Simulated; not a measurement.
# V₂Ge: one structure

An unreduced description of a crystal follows.

```cif
data_Ge4V8
_chemical_formula_sum 'Ge4 V8'
_space_group_name_H-M_alt 'P 1'
_space_group_IT_number 1
_cell_length_a 7.73281
_cell_length_b 7.73281
_cell_length_c 7.73281
_cell_angle_alpha 142.554
_cell_angle_beta 53.995
_cell_angle_gamma 142.554
loop_
_space_group_symop_operation_xyz
  'x, y, z'
loop_
_atom_site_label
_atom_site_type_symbol
_atom_site_fract_x
_atom_site_fract_y
_atom_site_fract_z
_atom_site_occupancy
Ge1 Ge 0.07113 0.42349 0.63554 1
Ge2 Ge 0.57113 0.42349 0.13554 1
Ge3 Ge 0.79612 0.92349 0.86052 1
Ge4 Ge 0.29612 0.92349 0.36052 1
V1 V 0.68363 0.92349 0.24803 1
V2 V 0.68363 0.42349 0.74803 1
V3 V 0.11231 0.92349 0.17671 1
V4 V 0.75495 0.42349 0.31935 1
V5 V 0.25495 0.42349 0.81935 1
V6 V 0.18363 0.42349 0.24803 1
V7 V 0.18363 0.92349 0.74803 1
V8 V 0.61231 0.92349 0.67671 1
```

Problem. Reduce this cell to its standard setting and name the space group.

Solution. Tetragonal, point group 4/mmm, Pearson symbol tP6; the primitive cell holds 6 atoms. Sites, in one of the equivalent choices of origin:

Space group P4/nmm, origin choice 1 (No. 129); a = b = 3.5103 Å, c = 6.8901 Å, α = β = γ = 90.00°

| atom | site | symmetry | x | y | z |
|---|---|---|---|---|---|
| V | 2a | -4m2 | 0.0000 | 0.0000 | 0.0000 |
| V | 2c | 4mm | 0.5000 | 0.0000 | 0.3574 |
| Ge | 2c | 4mm | 0.0000 | 0.5000 | 0.2750 |

The structure was relaxed: PBE, not spin-polarised, no dispersion term. These elements were put into this structure type; it need not be a real phase. By spglib and pymatgen, symprec 0.01 Å.
